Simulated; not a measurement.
# Stack of Ga2O2 under honeycomb AsN, upper layer turned by 180° in a perpendicular field, part 3 of 3

Wanted: the out-of-plane response of the stack of Ga2O2 under honeycomb AsN, upper layer turned by 180°. A positive field points along +c.

Plane-wave DFT, PBE-D4, built-in PAW.

So far. Step 7 (Atoms held, field 0.25 V/Å): The dipole is 0.170 e·Å, 0.0895 e·Å from its value without field, and the gap 1.616 eV. Step 8 (Single point, field -0.25 V/Å): The dipole is -0.00924 e·Å, -0.0901 e·Å from its value without field, and the gap 1.191 eV.

## Step 9: Response, atoms held

This step: plane-wave DFT, PBE-D4, built-in PAW; response to a field along the normal, atoms held.

The dipoles give the slope, and the difference of two potentials shows where the field is screened.

This step gave:

* equivalent conductor thickness p/(ε₀AE): 8.166 Å
* distance between the outer atoms: 7.570 Å

The dipole of the cell by applied field:

| applied field (V/Å) | dipole of the cell (e·Å) |
| --- | --- |
| -0.250 | -0.00924 |
| -0.030 | 0.0700 |
| 0.000 | 0.0808 |
| 0.030 | 0.0916 |
| 0.150 | 0.135 |
| 0.250 | 0.170 |

Local field over the applied field, running mean. From the potentials at -0.03 and 0.03 V/Å; running mean over 2.5 Å. The local field over applied field by z:

z (Å), local field over applied field and a bar from the least value:
```
        5      0.999 ##############################
        6      0.990 ##############################
        7      0.910 ###########################
        8      0.640 ##################
        9      0.318 #######
       10      0.126 #
       11      0.109 
       12      0.117 
       13      0.263 #####
       14      0.401 ##########
       15      0.341 ########
       16      0.148 #
       17      0.190 ###
       18      0.504 #############
       19      0.826 ########################
       20      0.967 #############################
       21      0.995 ##############################
```

The induced electron density oscillates, so the rows of the table below give means over windows of 0.5 Å about each position, cut where the curve ends. Its maxima inside the range that stand out by 2 % of the span (Å: e/Å³ per V/Å): 8.38: 0.00378, 9.23: 0.00223, 10.51: 0.00131, 12.22: 0.0011, 13.07: -6.0e-4, 15.06: 0.00285, 15.91: 0.00167, 16.90: -4.5e-4. Its minima: 8.95: 0.00103, 9.80: -0.00122, 11.51: -0.00124, 12.78: -0.00192, 13.64: -0.00287, 15.63: 0.00112, 16.62: -8.3e-4, 17.76: -0.00352.

Electrons, planar mean, per unit field. Induced electron density against z; means over each step:

z (Å), induced electron density (e/Å³ per V/Å) and a bar from the least value:
```
      4.5    0.00000 ###############
      5.0    0.00000 ###############
      5.5    0.00001 ################
      6.0    0.00004 ################
      6.5    0.00014 ################
      7.0    0.00044 ##################
      7.5    0.00129 ######################
      8.0    0.00289 #############################
      8.5    0.00304 ##############################
      9.0    0.00155 #######################
      9.5    0.00047 ##################
     10.0   -0.00058 #############
     10.5    0.00107 #####################
     11.0    0.00005 ################
     11.5   -0.00102 ###########
     12.0    0.00051 ##################
     12.5   -0.00040 ##############
     13.0   -0.00118 ##########
     13.5   -0.00233 ####
     14.0   -0.00149 ########
     14.5    0.00112 #####################
     15.0    0.00262 ############################
     15.5    0.00146 ######################
     16.0    0.00109 #####################
     16.5   -0.00053 #############
     17.0   -0.00070 ############
     17.5   -0.00265 ###
     18.0   -0.00324 
     18.5   -0.00205 ######
     19.0   -0.00097 ###########
     19.5   -0.00042 #############
     20.0   -0.00017 ###############
     20.5   -0.00007 ###############
     21.0   -0.00002 ###############
```

The smaller of the gaps on the path and on the k-mesh, counted as 0 under 0.03 eV. Table of gap by applied field:

| applied field (V/Å) | gap (eV) |
| --- | --- |
| -0.250 | 1.19 |
| -0.030 | 1.47 |
| 0.000 | 1.50 |
| 0.030 | 1.52 |
| 0.150 | 1.58 |
| 0.250 | 1.62 |

By hand: between -0.03 and 0.03 V/Å the dipole changes by 0.02153 e·Å, a slope of 0.3588 e·Å²/V. A perfect conductor of thickness t has p = ε₀AEt, so t = 180.95 × 0.3588 / 7.950 = 8.17 Å (e/ε₀ = 180.95 V·Å, A in Å²).

The induced dipole is that of a conductor 8.17 Å thick.

## Step 10: The same run with other settings

This step: plane-wave DFT, PBE-D4, built-in PAW.

A run with a changed input: it repeats the earlier run at 0.03 V/Å with basis.ecutrho_ratio to 8 and scf.lower_state_search to standard.

The input, input.yaml:

```yaml
crystal:
  lattice:
    - [3.029791244, 0.0, 0.0]
    - [-1.514895622, 2.6238761855, 0.0]
    - [0.0, 0.0, 25.5696137535]
  atoms:
    - { symbol: O, position: [0.3333333333, 0.6666666667, 0.3519802875] }
    - { symbol: Ga, position: [0.0, 0.0, 0.3818588833] }
    - { symbol: Ga, position: [0.0, 0.0, 0.478910163] }
    - { symbol: O, position: [0.3333333333, 0.6666666667, 0.5086184613] }
    - { symbol: "N", position: [0.6666666667, 0.3333333333, 0.6117961218] }
    - { symbol: As, position: [0.0, 0.0, 0.6480197125] }
kpoints:
  mp_grid: { grid: [18, 18, 1] }
  band_path:
    path: [[0, 0, 0], [0.5, 0, 0], [0.33333333, 0.33333333, 0], [0, 0, 0]]
    npoints: 16
hamiltonian:
  xc: pbe
  dispersion: d4
scf:
  occupations: { method: fermi_dirac, width: 0.02585 }
  convergence: { dr2_threshold: 1.0e-10 }
  lower_state_search: standard
efield:
  axis: 3
  dipole_correction: true
  ramp_position: 0.97
  ramp_width: 0.06
  amplitude: 0.03
output:
  write_potential: true
  write_density: true
  volumetric_format: npy
basis:
  ecutrho_ratio: 8
```

On the command line:

```
dft run input.yaml --threads 2 --pin off --max-ram 3072MiB --backend cpu --events-out ev --progress --plain --runs-dir out
```

Numbers of over 12 decimals in the logs are rounded to 6 here.

The program printed:

```text
[...]
Crystal: 6 atoms, lattice volume = 203.273 Å³
Basis set: ecut = 420 eV, 3949 PW (Γ)
Bands: 35, of which v1, the nominal top of the filled ones, is band 29 counted from 1 (28 counted from 0)
Symmetry: 6 space group operations
[...]
k-points: 37 of 324 (time reversal used)
[...]
SCF iter   1: F=—  HF=-13946.658687 eV  |F-HF|=—  |Δ(HF+E_count)|=         —  Δρ=9.02e-2  dr2=2.04e1  ethr=3.10e-3  p=0.013 e·Å  D=1.17e-2 V/Å  ΔV_dip=-0.30 eV  dr2_dipole=3.57e-1  V_vac-E_F(+/−)=7.40/7.00 eV  ⟨swp⟩=8.1  Hψ=5966  notcnv=0
[...]
SCF iter  14: F=-13941.944120 eV  HF=-13941.944120 eV  |F-HF|=6.91e-11  |Δ(HF+E_count)|=  3.27e-10  Δρ=1.45e-7  dr2=3.30e-11  ethr=1.00e-12  p=0.092 e·Å  D=8.15e-2 V/Å  ΔV_dip=-2.08 eV  dr2_dipole=1.07e-13  V_vac-E_F(+/−)=4.70/6.08 eV  ⟨swp⟩=10.6  Hψ=5178  notcnv=0
SCF 1 converged in 14 iterations: F = -13941.944120 eV  dr2 = 3.30e-11
[...]
SCF converged after 14 iterations
Free energy (F): -13941.944120 eV
[...]
Internal energy: -13941.944120 eV  (E = F + TS)
E sigma→0 (E₀):  -13941.944120 eV
Fermi energy:    0.264827 eV
Dipole field:    D = 0.081521 V/Å  (p = 0.091577 e·Å, saw-weighted, corrected)
Work function:   not extracted (applied field tilts the vacuum); planar V_es + V_field profile in the machine report
[...]
--- Band table (eV; the first three rows and the last of 37) ---
  k-point 0: bands = [... 25 lower, -2.3832, -2.3832, -1.6079, -0.6532, 1.2104, 1.5221, 4.3948, 4.5557, ... 2 higher]
  k-point 1: bands = [... 25 lower, -2.4855, -2.4176, -1.4815, -0.6162, 1.4573, 1.6998, 4.5310, 4.6213, ... 2 higher]
  k-point 2: bands = [... 25 lower, -2.5886, -2.5160, -1.2927, -0.5575, 1.9763, 2.1448, 4.3683, 4.8458, ... 2 higher]
  k-point 36: bands = [... 25 lower, -3.1510, -2.7216, -2.2056, -0.5565, 2.0317, 3.1039, 4.3848, 5.0751, ... 2 higher]
```

Wall time 30 s (2 threads of Arm Neoverse V1, shared host); peak memory 0.7 GiB; 60 s of CPU time.

This step gave:

| Item | Value |
| --- | --- |
| gap on the k-mesh | 1.517 eV |
| dipole along the normal | 0.09158 e·Å |
| gap along the path | 1.516 eV |
| smallest direct gap along the path | 1.830 eV |
| gap, the smaller of path and mesh | 1.516 eV |

The electronic bands at the labelled points (eV, zero at the Fermi level of the run, which the smearing sets inside the gap):

| point | band 26 | band 27 | band 28 | band 29 | band 30 | band 31 | band 32 | band 33 |
| --- | --- | --- | --- | --- | --- | --- | --- | --- |
| Γ | -2.65 | -2.65 | -1.87 | -0.92 | 0.95 | 1.26 | 4.13 | 4.29 |
| halfway | -3.30 | -3.20 | -1.22 | -0.84 | 1.67 | 3.24 | 4.03 | 4.89 |
| M | -3.71 | -3.22 | -2.27 | -1.16 | 0.73 | 2.05 | 4.39 | 5.07 |
| halfway | -3.68 | -3.09 | -2.24 | -1.00 | 1.64 | 2.53 | 4.63 | 5.11 |
| K | -3.42 | -2.99 | -2.47 | -0.82 | 1.77 | 2.84 | 4.12 | 4.81 |
| halfway | -3.70 | -3.42 | -1.15 | -0.86 | 2.53 | 3.71 | 3.94 | 4.86 |
| Γ | -2.65 | -2.65 | -1.87 | -0.92 | 0.95 | 1.26 | 4.13 | 4.29 |

| quantity | this run | earlier run | difference |
| --- | --- | --- | --- |
| dipole along the normal (e·Å) | 0.09158 | 0.09158 | 2.0e-6 |
| gap along the path (eV) | 1.516 | 1.516 | 1.9e-5 |
| smallest direct gap along the path (eV) | 1.830 | 1.830 | 3.2e-5 |
| gap on the k-mesh (eV) | 1.517 | 1.517 | 1.9e-5 |

Nothing in the table moves by 0.01 in its unit (for the dipole 0.5 % and 5e-5 e·Å).

## Step 11: A changed input

An input spoilt on purpose, to show how the run answers: it repeats the earlier run at 0.03 V/Å with efield.axis from 3 to 0, and scf.max_iter set to 60.

input.yaml, as its differences from that of step 10:

```diff
@@ -23,5 +23,5 @@
   convergence: { dr2_threshold: 1.0e-10 }
-  lower_state_search: standard
+  max_iter: 60
 efield:
-  axis: 3
+  axis: 0
   dipole_correction: true
@@ -34,3 +34 @@
   volumetric_format: npy
-basis:
-  ecutrho_ratio: 8
```

The program printed:

```text
Error: invalid value for `efield.axis`: must be in [1, 3]; got 0
```

The job ended after 0.02 s (2 threads; peak memory 0.031 GiB).

The run ended with an error.

The program's message: “Error: invalid value for `efield.axis`: must be in [1, 3]; got 0”

The fault put into the input: an axis of 0, outside the range 1 to 3.

## Step 12: What came out

```yaml
gap_without_field: 1.50 eV
ionisation_energy_upper_face: 5.28 eV
electron_affinity_upper_face: 3.78 eV
step_between_the_vacuum_levels: -1.84 eV
equivalent_conductor_thickness_atoms_held: 8.17 Å
```

In words: The induced dipole equals that of a perfect conductor 8.17 Å thick, while the outer atoms lie 7.57 Å apart; an out-of-plane ε follows only once a thickness t is chosen, by 1 − 1/ε = 8.17 Å / t. The two faces differ: the vacuum level above lies 1.84 eV lower than the one below. The gap goes from 1.50 eV to 1.19 eV at -0.25 V/Å. With the field reversed the gap is 1.62 eV at 0.25 V/Å. Semilocal functionals give gaps that are too small, and excitons are not included. Spin-orbit coupling is left out.

[Logs are printed without paths, hosts, clocks, repeated set-up lines and the standing remarks that a program may print on its own settings, such as how far it seeks lower states.]

[Hosts, paths, dates, database ids (printed as entryN), source tags and the programs' standing remarks are cut or masked in the printed files.]

[Maps of the electrostatic potential energy from the program leave out the sawtooth potential of an applied field or a dipole correction, so their vacuum need not be flat; planar profiles and work functions include it.]
